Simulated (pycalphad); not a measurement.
Computed with pycalphad from the COST 507 light-alloy database (1999), at 1 atm. The data set is of 1999 and partly superseded. Amounts are mole fractions of atoms.

Give the equilibrium state of Ta-0.2189Al (wt.%) at 850 K.

BCC_A2, fraction 0.973, with 0.11 Al wt.%; SIGMA, fraction 0.027, with 5.1 Al wt.%.

Database names, with the compositions (at.%) that they take in these runs: SIGMA: Ta 73 Al 27. BCC_A2 is bcc.
